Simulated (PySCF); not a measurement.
Gas-phase reaction: 2 C₂H₂ (acetylene) + 2 H = C₄H₆ (butadiene)

Computed with PySCF and rigid-rotor harmonic-oscillator thermochemistry at 1 bar. The comparison is the NASA 1993 polynomial table, which mixes measured and estimated data. † marks an energy on the PBE0/def2-TZVP geometry and frequencies; other levels use their own. MP2 and CCSD(T) freeze the core. 6-31G* has spherical d functions here. Open shells (unrestricted): H (multiplicity 2); the rest are closed-shell singlets. MP2 isn't extrapolated to the basis-set limit. CCSD(T) isn't extrapolated to the basis-set limit.

```csv
level,"ΔH°(298 K), kJ"
table,-782.4
CCSD(T)/def2-SVP†,?
HF/6-31G*,-687.1
HF/def2-TZVP†,-664.0
M06-2X/def2-TZVP†,-780.4
MP2/def2-TZVPP†,?
PBE/def2-TZVP†,-795.7
PBE0/def2-QZVP†,?
PBE0/def2-SVP†,-836.4
PBE0/def2-TZVP,-812.4
r2SCAN/def2-TZVP†,?
ωB97X-V/def2-TZVP†,-804.8
```

Problem. Some entries are withheld; supply them.

Solution. 
- CCSD(T)/def2-SVP†, ΔH°(298 K), kJ: -777.7
- MP2/def2-TZVPP†, ΔH°(298 K), kJ: -750.4
- PBE0/def2-QZVP†, ΔH°(298 K), kJ: -811.2
- r2SCAN/def2-TZVP†, ΔH°(298 K), kJ: -811.4
